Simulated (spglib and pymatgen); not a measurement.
```cif
data_Ag8As16Ce8
_chemical_formula_sum 'Ce8 Ag8 As16'
_space_group_name_H-M_alt 'Pbcm'
_space_group_IT_number 57
_space_group_name_Hall '-P 2c 2b'
_cell_length_a 5.78953
_cell_length_b 20.53046
_cell_length_c 5.77156
_cell_angle_alpha 90.000
_cell_angle_beta 90.000
_cell_angle_gamma 90.000
loop_
_space_group_symop_operation_xyz
  'x, y, z'
  '-x, -y, -z'
  '-x, -y, z+1/2'
  'x, y, -z+1/2'
  'x, -y+1/2, -z'
  '-x, y+1/2, z'
  '-x, y+1/2, -z+1/2'
  'x, -y+1/2, z+1/2'
loop_
_atom_site_label
_atom_site_type_symbol
_atom_site_symmetry_multiplicity
_atom_site_Wyckoff_symbol
_atom_site_fract_x
_atom_site_fract_y
_atom_site_fract_z
_atom_site_occupancy
Ce1 Ce 4 d 0.51248 0.11422 0.25000 1
Ce2 Ce 4 d 0.01100 0.38977 0.25000 1
Ag1 Ag 4 c 0.26259 0.25000 0.00000 1
Ag2 Ag 4 c 0.23527 0.75000 0.00000 1
As1 As 4 d 0.01254 0.15751 0.25000 1
As2 As 4 d 0.51188 0.34191 0.25000 1
As3 As 8 e 0.26872 0.00030 0.00862 1
```

Problem. Decompose the zone-centre vibrations into irreducible representations and say which are IR or Raman active.

Solution. Point group mmm, 32 atoms in the primitive cell, 96 modes. Γ = 13Ag + 15B1g + 11B2g + 9B3g + 9Au + 11B1u + 15B2u + 13B3u. Acoustic: B1u + B2u + B3u. IR active: 10B1u + 14B2u + 12B3u. Raman active: 13Ag + 15B1g + 11B2g + 9B3g. Silent: 9Au. (Labels as in phonopy's character tables, standard setting.)

Coordinates from mp-672195 of the Materials Project (computed, not measured). Analysis: spglib and pymatgen, 0.01 Å.
